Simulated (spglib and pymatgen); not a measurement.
Space group Pnma (No. 62); a = 7.2550 Å, b = 4.2756 Å, c = 5.5968 Å, α = 90.00°, β = 90.00°, γ = 90.00°

```
atom  site  symmetry       x       y       z
----  ----  --------  ------  ------  ------
Yb      4c       .m.  0.1806  0.2500  0.1315
Cu      4c       .m.  0.0330  0.2500  0.6149
```

All Cu atoms are moved by 0.15 Å along [100], the rest is kept.

Q: What space group results, and how do the sites split?

A: Orthorhombic, point group mm2 (order 4, from 8), Pearson symbol oP8. (No energy is implied.) Sites in one of the equivalent settings:

Space group Pmc2₁ (No. 26); a = 4.2756 Å, b = 5.5968 Å, c = 7.2550 Å, α = β = γ = 90.00°

```tsv
atom	site	symmetry	x	y	z
Yb	2a	m..	0.0000	0.1185	0.6806
Yb	2b	m..	0.5000	0.3815	0.3194
Cu	2a	m..	0.0000	0.3649	0.0536
Cu	2b	m..	0.5000	0.1351	0.9877
```

The structure is the DFT-relaxed one (GGA, GGA+U or r2SCAN) of Materials Project entry mp-1937. Analysis: spglib and pymatgen, 0.01 Å.
